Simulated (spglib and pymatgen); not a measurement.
Space group Im-3m (No. 229); a = 8.8598 Å, b = 8.8598 Å, c = 8.8598 Å, α = 90.00°, β = 90.00°, γ = 90.00°

| atom | site | symmetry | x | y | z |
|---|---|---|---|---|---|
| Ho | 12e | 4m.m | 0.0000 | 0.0000 | 0.2902 |
| Ga | 8c | .-3m | 0.2500 | 0.2500 | 0.2500 |
| Ni | 24h | m.m2 | 0.0000 | 0.3391 | 0.3391 |

### Question
How many optical modes are there at Γ, of which symmetry, and which show in IR and Raman spectra?

### Answer
Point group m-3m, 22 atoms in the primitive cell, 66 modes. Γ = 2A1g + A2g + 3Eg + 3T1g + 3T2g + 2A2u + 2Eu + 7T1u + 4T2u. Acoustic: T1u. IR active: 6T1u. Raman active: 2A1g + 3Eg + 3T2g. Silent: A2g + 3T1g + 2A2u + 2Eu + 4T2u. (Labels as in phonopy's character tables, standard setting.)

Structure: Materials Project mp-1191722, relaxed with DFT. Worked out with spglib and pymatgen to 0.01 Å.
